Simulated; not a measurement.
Habitual settings against a tight run: HfCd (P1, 4 atoms in the cell)

Self-consistent single point.

```
CELL_PARAMETERS angstrom
      3.04726     0.00000     0.00000
      0.00000     3.04726     0.00000
      0.00000     0.00000     9.16246
ATOMIC_POSITIONS crystal
  Hf 0.01615 0.50923 0.89000
  Hf 0.48932 0.99679 0.11311
  Cd 0.00681 0.49944 0.37346
  Cd 0.48772 0.99453 0.62343
```

Method of the run: PBEsol, PAW files made with PBE (plane waves).

Base settings: basis.ecutwfc = 420 eV; kpoints.mp_grid.grid = 9 9 3; hamiltonian.xc = pbesol; hamiltonian.pseudopotentials = {kind: paw} (the program's default PAW files); scf.occupations.method = methfessel_paxton; scf.occupations.width = 0.05 eV.

Tight run (finer mesh or higher cutoff; not a proven limit): basis.ecutwfc: 420 eV → 590 eV; kpoints.mp_grid.grid: 9 9 3 → 13 13 5; scf.convergence.dr2_threshold: default (1e-07 eV) → 1e-09 eV. It gave Fermi level (on the code's own zero) 16.73 eV; pressure -0.78 GPa; largest force (vector length) 1.160 eV/Å.

Quick runs, as changes from the base:
- A: the base itself
- B: basis.ecutwfc: 420 eV → 250 eV; kpoints.mp_grid.grid: 9 9 3 → 6 6 6
- C: basis.ecutwfc: 420 eV → 210 eV; kpoints.mp_grid.grid: 9 9 3 → 4 4 4; scf.occupations.method: methfessel_paxton → cold; scf.occupations.width: 0.05 eV → 0.5 eV
- D: basis.ecutwfc: 420 eV → 335 eV; kpoints.mp_grid.grid: 9 9 3 → 2 2 2
- E: basis.ecutwfc: 420 eV → 250 eV; kpoints.mp_grid.grid: 9 9 3 → 1 1 1; scf.occupations.method: methfessel_paxton → cold; scf.occupations.width: 0.05 eV → 0.5 eV
- F: kpoints.mp_grid.grid: 9 9 3 → 4 4 4; hamiltonian.xc: pbesol → lda; kpoints.mp_grid.shift: default → 0.5 0.5 0.5; scf.convergence.dr2_threshold: default (1e-07 eV) → 0.001 eV [LDA (PW92)]

Energies are extrapolated to zero smearing width, which holds to low order in the width alone.

Dashes: energy of F, another energy zero.

† marks runs with another functional, U, potentials or spin treatment: their distance from the tight run is not a convergence error alone.

The count of work is k-points × plane waves × bands × iterations; it is no time. 

Pressures in the table are the program's without its Pulay estimate, at a fixed set of plane waves; the tight run's value above holds the estimate.

The starting cell comes from a database of computed structures (which also holds hypothetical and non-ambient phases and stackings), without a prior relaxation at this level. Its atoms were displaced at random from the sites of space group no. 129.

```
run  energy less tight (meV/atom)  pressure less tight (GPa)  largest miss in a force vector (eV/Å)  count of work / tight
---  ----------------------------  -------------------------  -------------------------------------  ---------------------
A                             6.9                      -0.09                                  0.253                   0.14
B                           856.6                     -45.82                                  0.234                  0.052
C                          4189.6                    -169.66                                  0.295                  0.013
D                          -182.7                      -5.27                                  1.530                 0.0067
E                         -3048.4                     -56.36                                  2.724                0.00050
F†                              –                      -2.75                                  0.127                  0.024
```

Among the runs at the tight run's level, the energy misses run from 6.9 to 4189.6 meV/atom.

Keys are those of the program.
